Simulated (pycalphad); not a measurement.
All values are pycalphad results on the COST 507 light-alloy database (1999) (1 atm), not direct measurements. These are 1990s assessments: newer ones move some temperatures and phases. Kinetics are ignored, which matters at the lower temperatures.

Molar enthalpy of Fe-6.33Mn (at.%) in equilibrium (SER reference):

```
T (K)  H (kJ/mol)     phases
-----  ----------  ---------
2050        83.60     liquid
1970        79.91     liquid
1890        76.22     liquid
1850        74.37     liquid
1810        72.53     liquid
1730        54.09        fcc
1690        52.53        fcc
1650        50.98        fcc
1570        47.93        fcc
1490        44.95        fcc
1410        42.02        fcc
1330        39.15        fcc
1250        36.34        fcc
1170        33.58        fcc
1090        30.88        fcc
1010        28.23        fcc
930         23.72  fcc + bcc
850         19.41  bcc + fcc
770         15.80  bcc + fcc
690         12.63  bcc + fcc
610          9.77  bcc + fcc
530          7.14  bcc + fcc
```

Cooling from 1810 K to 1730 K, across the freezing range, releases 18.4 kJ/mol, or 331 J/g. The slope is 46 J/(mol K) in the liquid and 39 J/(mol K) just below the solidus, where it includes any heat of precipitation. Liquidus 1779 K, solidus 1770 K. Changes were sought between steps of 40 K, so a narrower field can be missed.
